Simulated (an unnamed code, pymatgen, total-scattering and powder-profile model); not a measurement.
## Which form of ScMo?

Simulated with pymatgen: kinematic powder X-ray diffraction, neutral independent atoms without anomalous dispersion, Lorentz-polarisation factor of an unpolarised beam without monochromator; no thermal factor.

Reference patterns for Cu Kα1 X-rays, λ = 1.54056 Å (the strongest 22 lines at most, each phase's strongest in the range = 100):

A. ScMo: Pmma, a = 4.542 Å, b = 2.813 Å, c = 5.654 Å, 4 atoms in the cell, 6.48 g/cm³.

| 2θ (°) | d (Å) | I | hkl |
| --- | --- | --- | --- |
| 15.66 | 5.6539 | 45.3 | 001 |
| 25.13 | 3.5411 | 13.4 | 101 |
| 31.79 | 2.8129 | 11.3 | 010 |
| 35.62 | 2.5184 | 55.5 | 011 |
| 37.44 | 2.4001 | 100.0 | 102 |
| 39.65 | 2.2711 | 44.0 | 200 |
| 40.94 | 2.2025 | 84.5 | 111 |
| 42.88 | 2.1075 | 7.3 | 201 |
| 49.91 | 1.8258 | 14.1 | 112 |
| 51.69 | 1.7670 | 5.8 | 210 |
| 52.53 | 1.7407 | 7.5 | 103 |
| 54.35 | 1.6866 | 30.8 | 211 |
| 58.94 | 1.5657 | 14.1 | 013 |
| 62.72 | 1.4802 | 16.0 | 113 |
| 66.04 | 1.4135 | 7.7 | 004 |
| 66.42 | 1.4064 | 8.9 | 020 |
| 70.50 | 1.3347 | 14.3 | 302 |
| 72.83 | 1.2976 | 14.2 | 311 |
| 73.39 | 1.2891 | 14.3 | 213 |

B. ScMo: P-6m2, a = 2.921 Å, c = 4.837 Å, 2 atoms in the cell, 6.55 g/cm³.

```tsv
2θ (°)	d (Å)	I	hkl
18.33	4.8367	21.4	001
35.46	2.5293	32.5	100
37.15	2.4183	26.8	002
40.20	2.2413	100.0	101
52.30	1.7479	20.6	102
63.67	1.4603	15.2	110
66.87	1.3979	4.2	111
69.03	1.3595	18.8	103
```

All phases are invented structures, not known compounds.

Simulated profile: kinematic lines, pseudo-Voigt shape with a Gaussian part from the instrument and a Lorentzian part 0.9λ/(D cos θ) + 4ε tan θ from the sample; no absorption or asymmetry.

The scan: Cu Kα1+Kα2 X-rays, λ = 1.5406 Å (Kα1); 5° to 70° in steps of 0.01°; instrument width H² = U tan²θ + V tan θ + W with U = 0.0109, V = -0.00346, W = 0.00843 deg²; strongest peak 30000 counts, Poisson noise, background 5 % of it at low angle. Picked peaks:

```tsv
2θ (°)	height
18.339	29.5
35.468	34.3
37.150	27.8
40.205	100.0
52.297	19.2
52.436	9.6
57.080	1.0
63.672	13.0
63.850	6.5
66.877	3.3
67.057	1.9
69.027	15.3
69.222	7.4
```

Some picked peaks are Kα2 partners.

Q: Which form is this?

B (ScMo, P-6m2): its lines 001 (d = 4.837 Å) at 18.34°, 002 (d = 2.418 Å) at 37.15°, 101 (d = 2.241 Å) at 40.20° and 102 (d = 1.748 Å) at 52.30° stand free of the others.

The sample is form B alone (an ideal sample).

Measured cost of this study's runs, whether or not they are used above (ScMo), all on 4 threads of Arm Neoverse V2, shared host:

| program | run | level | atoms | k-mesh | cutoff | runs | wall time |
| --- | --- | --- | --- | --- | --- | --- | --- |
| pymatgen | X-ray powder pattern | – | – | – | – | 2 | 1 s each |
| unnamed code | cell relaxation | PBEsol | 4 | 6×9×5 | 420 eV | 1 | 16 s |
| unnamed code | cell relaxation | PBEsol | 2 | 10×10×6 | 420 eV | 1 | 4.5 s |

[Logs are printed without paths, hosts, clocks, repeated set-up lines and the standing remarks that a program may print on its own settings, such as how far it seeks lower states.]

[A formula made up here can match a known compound.]
